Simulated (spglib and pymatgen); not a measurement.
Space group P3 (No. 143); a = 10.296 Å, b = 10.296 Å, c = 7.504 Å, α = 90.00°, β = 90.00°, γ = 120.00°

```
atom  site  symmetry       x       y       z
----  ----  --------  ------  ------  ------
K       1a       3..  0.0000  0.0000  0.5142
Na      1c       3..  0.6667  0.3333  0.9924
As      3d         1  0.3528  0.0602  0.2446
As      3d         1  0.3188  0.2753  0.7501
Pb      3d         1  0.0745  0.4075  0.7516
Pb      3d         1  0.0724  0.6646  0.2491
Pb      1a       3..  0.0000  0.0000  0.0173
Pb      1c       3..  0.6667  0.3333  0.5159
O       3d         1  0.0267  0.1869  0.2397
O       3d         1  0.6398  0.1516  0.7510
O       3d         1  0.2510  0.3270  0.5705
O       3d         1  0.4229  0.0076  0.0678
O       3d         1  0.4198  0.0134  0.4303
O       3d         1  0.2475  0.3219  0.9318
O       3d         1  0.4367  0.2548  0.2460
O       3d         1  0.2363  0.0809  0.7543
```

Task: List all atoms of the conventional cell.

Result: 40 atoms, in fractional coordinates:

```csv
atom,x,y,z
K,0.0000,0.0000,0.5142
Na,0.6667,0.3333,0.9924
As,0.3528,0.0602,0.2446
As,0.7074,0.6472,0.2446
As,0.9398,0.2926,0.2446
As,0.3188,0.2753,0.7501
As,0.7247,0.0435,0.7501
As,0.9565,0.6812,0.7501
Pb,0.0745,0.4075,0.7516
Pb,0.3330,0.9255,0.7516
Pb,0.5925,0.6670,0.7516
Pb,0.0724,0.6646,0.2491
Pb,0.3354,0.4078,0.2491
Pb,0.5922,0.9276,0.2491
Pb,0.0000,0.0000,0.0173
Pb,0.6667,0.3333,0.5159
O,0.0267,0.1869,0.2397
O,0.1602,0.9733,0.2397
O,0.8131,0.8398,0.2397
O,0.5118,0.3602,0.7510
O,0.6398,0.1516,0.7510
O,0.8484,0.4882,0.7510
O,0.0760,0.7490,0.5705
O,0.2510,0.3270,0.5705
O,0.6730,0.9240,0.5705
O,0.4229,0.0076,0.0678
O,0.5847,0.5771,0.0678
O,0.9924,0.4153,0.0678
O,0.4198,0.0134,0.4303
O,0.5936,0.5802,0.4303
O,0.9866,0.4064,0.4303
O,0.0744,0.7525,0.9318
O,0.2475,0.3219,0.9318
O,0.6781,0.9256,0.9318
O,0.4367,0.2548,0.2460
O,0.7452,0.1819,0.2460
O,0.8181,0.5633,0.2460
O,0.2363,0.0809,0.7543
O,0.8446,0.7637,0.7543
O,0.9191,0.1554,0.7543
```

Coordinates from mp-1223483 of the Materials Project (computed, not measured). By spglib and pymatgen, symprec 0.01 Å.
